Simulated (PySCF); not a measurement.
Gas-phase reaction: 2 GaCl₃ + 2 H → 2 GaHCl₂ + Cl₂

Method: PySCF energies plus ideal-gas RRHO corrections (1 bar). † marks an energy on the PBE0/def2-TZVP geometry and frequencies. MP2 and CCSD(T) freeze the core. Open shells (unrestricted): H (multiplicity 2); the rest are closed-shell singlets. Ga: all electrons, no relativistic terms. GaHCl₂: computed as isolated molecules; such fragments, hydroxides, amides, oligomers or adducts are transient or little studied in the gas. MP2 isn't extrapolated to the basis-set limit. CCSD(T) isn't extrapolated to the basis-set limit.

PBE0/def2-SVP† gives ΔH°(298 K) = -37 kJ.

Task: What do MP2/def2-TZVPP†, CCSD(T)/def2-TZVPP†, HF/def2-TZVP† give?

Result: MP2/def2-TZVPP†: -22 kJ; CCSD(T)/def2-TZVPP†: -63 kJ; HF/def2-TZVP†: 50 kJ. For scale, ΔH°(298 K) is -37 kJ at this level, -77 kJ at ωB97M-V/def2-TZVP†, and runs from -173 to 57 kJ over the 20 levels computed.
